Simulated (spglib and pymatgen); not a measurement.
Nb₅GaSn₂: tetragonal, a = 10.6945 Å, b = 10.6945 Å, c = 5.1817 Å, α = 90.00°, β = 90.00°, γ = 90.00°.

Problem. Compute d for (123) and (112) and their interplanar angle.

Solution. d(123) = 1.625 Å, d(112) = 2.451 Å, angle between normals 6.2°; both lie in the zone [1 1 -1].

Problem. Give the spacings of the planes (-2 1 3) and (-1 3 -2) and the angle between them.

Solution. d(-2 1 3) = 1.625 Å, d(-1 3 -2) = 2.057 Å, angle between normals 126.9°; both lie in the zone [-11 -7 -5].

Problem. Compute d for (-1 1 2) and (313) and their interplanar angle.

Solution. d(-1 1 2) = 2.451 Å, d(313) = 1.538 Å, angle between normals 39.1°; both lie in the zone [1 9 -4].

The structure is the DFT-relaxed one (GGA, GGA+U or r2SCAN) of Materials Project entry mp-17230. (spglib and pymatgen; tolerance 0.01 Å.)
